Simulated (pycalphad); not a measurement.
**Effect of Ta content in Ti-Ta**

Source of the numbers: pycalphad with the COST 507 light-alloy database (1999); pressure 1 atm. The data set is of 1999 and partly superseded. Phase fractions are per mole of atoms. Diffusion is slow at the low end, where real alloys seldom reach equilibrium.

```tsv
alloy	liquidus (°C)	first solid	solidus (°C)	phases at 777 °C
Ti-3.999Ta (wt.%)	1682	BCC_A2	1677	HCP_A3 1.00
Ti-5.895Ta (wt.%)	(withheld)	BCC_A2	(withheld)	HCP_A3 1.00
Ti-7.77Ta (wt.%)	1696	BCC_A2	1686	HCP_A3 1.00
Ti-26.53Ta (wt.%)	1775	BCC_A2	1736	BCC_A2 1.00
```

**Question.** Fill in the missing entries.

**Answer.** 
- Ti-5.895Ta (wt.%), liquidus (°C): 1689
- Ti-5.895Ta (wt.%), solidus (°C): 1681

BCC_A2 is bcc; HCP_A3 is hcp.
